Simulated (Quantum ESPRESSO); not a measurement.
Worked example: self-consistent single point of Lu (P-1, 2 atoms in the cell) in Quantum ESPRESSO.

Computed with PBE, PSlibrary PAW (PBE) pseudopotentials (plane waves; Quantum ESPRESSO).

The change in words: atoms moved at random. Reference geometry:
```xyz
2
Lattice="1.7500 -3.0311 0.0000 1.7500 3.0311 0.0000 0.0000 0.0000 5.5500" Properties=species:S:1:pos:R:3 pbc="T T T"
Lu     1.7500     1.0104     1.3875
Lu     1.7500    -1.0104     4.1625
```

Reference input (self-consistent single point, DFT, PBE, plane waves, PSlibrary PAW (PBE) pseudopotentials): ecutwfc = 50 Ry; ecutrho = 400 Ry; occupations = smearing; smearing = gaussian; degauss = 0.0147 Ry; potentials = {Lu: Lu.pbe-spdn-kjpaw_psl.1.0.0.UPF}; K_POINTS = automatic 10 10 6 0 0 0; conv_thr = 1e-10 Ry. This run's input differs from it in these lines:

```diff
@@ -10,3 +10,3 @@
  ibrav = 0,
- celldm(1) = 6.6140414326,
+ celldm(1) = 6.6140415782,
  nat = 2,
@@ -25,4 +25,4 @@
 ATOMIC_POSITIONS {angstrom}
-Lu    1.7499999991    1.0103629705    1.3875000000
-Lu    1.7499999991   -1.0103629705    4.1625000000
+Lu    1.7243747500    1.0043725578    1.4056374000
+Lu    1.7756252500   -1.0043725578    4.1443626000
 K_POINTS {automatic}
@@ -30,5 +30,5 @@
 CELL_PARAMETERS {alat}
-   0.5000000000    -0.8660254038     0.0000000000
-   0.5000000000     0.8660254038     0.0000000000
-   0.0000000000     0.0000000000     1.5857142866
+   0.4999999893    -0.8660254100     0.0000000000
+   0.4999999893     0.8660254100     0.0000000000
+   0.0000000000     0.0000000000     1.5857142517
```

Log, with long lists cut:

```
     Self-consistent Calculation

     iteration #  1     ecut=    50.00 Ry     beta= 0.70

     Threshold (ethr) on eigenvalues was too large:
     Diagonalizing with lowered threshold

     total energy              =   -1334.86418186 Ry
     estimated scf accuracy    <       0.02533605 Ry

     iteration #  2     ecut=    50.00 Ry     beta= 0.70

     total energy              =   -1334.86582261 Ry
     estimated scf accuracy    <       0.00529887 Ry

     iteration #  3     ecut=    50.00 Ry     beta= 0.70

     total energy              =   -1334.86653823 Ry
     estimated scf accuracy    <       0.01018462 Ry

   [... 4 blocks of this kind left out ...]

     iteration #  8     ecut=    50.00 Ry     beta= 0.70

     total energy              =   -1334.86812089 Ry
     estimated scf accuracy    <          3.0E-10 Ry

     iteration #  9     ecut=    50.00 Ry     beta= 0.70
     End of self-consistent calculation

     Number of k-points >= 100: set verbosity='high' to print the bands.

     the Fermi energy is    10.0940 ev

!    total energy              =   -1334.86812089 Ry
     estimated scf accuracy    <          6.7E-12 Ry
     smearing contrib. (-TS)   =      -0.00535690 Ry
     internal energy E=F+TS    =   -1334.86276399 Ry

     convergence has been achieved in   9 iterations

     Forces acting on atoms (cartesian axes, Ry/au):

     atom    1 type  1   force =     0.00290012    0.00062074   -0.00587952
     atom    2 type  1   force =    -0.00290012   -0.00062074    0.00587952

     Total force =     0.009313     Total SCF correction =     0.000013

          total   stress  (Ry/bohr**3)                   (kbar)     P=       -2.00
   0.00000738  -0.00001206  -0.00000209            1.09       -1.77       -0.31
  -0.00001206   0.00001347  -0.00000044           -1.77        1.98       -0.06
  -0.00000209  -0.00000044  -0.00006165           -0.31       -0.06       -9.07

   JOB DONE.
```

The run converged in 9 iterations. Against the reference run the free energy goes up by 2.4 meV/atom, the pressure moves little (-0.22 to -0.20 GPa) and the largest force goes from 0.000 to 0.169 eV/Å.

The starting cell has typed, rounded lattice constants, without a prior relaxation at this level. For this run, on top of that: atoms moved at random.

Cost on one core of a shared machine: roughly 3 min.
